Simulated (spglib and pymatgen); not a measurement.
Be4AlCr: trigonal, a = 4.3067 Å, b = 4.3067 Å, c = 7.0173 Å, α = 90.00°, β = 90.00°, γ = 120.00°.

### Question
Compute d for (3 -2 -1) and (331) and their interplanar angle.

### Answer
d(3 -2 -1) = 1.382 Å, d(331) = 0.714 Å, angle between normals 72.6°; both lie in the zone [1 -6 15].

### Question
Give the spacings of the planes (-2 1 3) and (2 -1 -1) and the angle between them.

### Answer
d(-2 1 3) = 1.584 Å, d(2 -1 -1) = 2.059 Å, angle between normals 154.4°; both lie in the zone [120].

### Question
Give the spacings of the planes (-2 3 0) and (-1 3 -1) and the angle between them.

### Answer
d(-2 3 0) = 1.410 Å, d(-1 3 -1) = 1.382 Å, angle between normals 24.4°; both lie in the zone [-3 -2 -3].

Coordinates from mp-1227359 of the Materials Project (computed, not measured). Analysis: spglib and pymatgen, 0.01 Å.
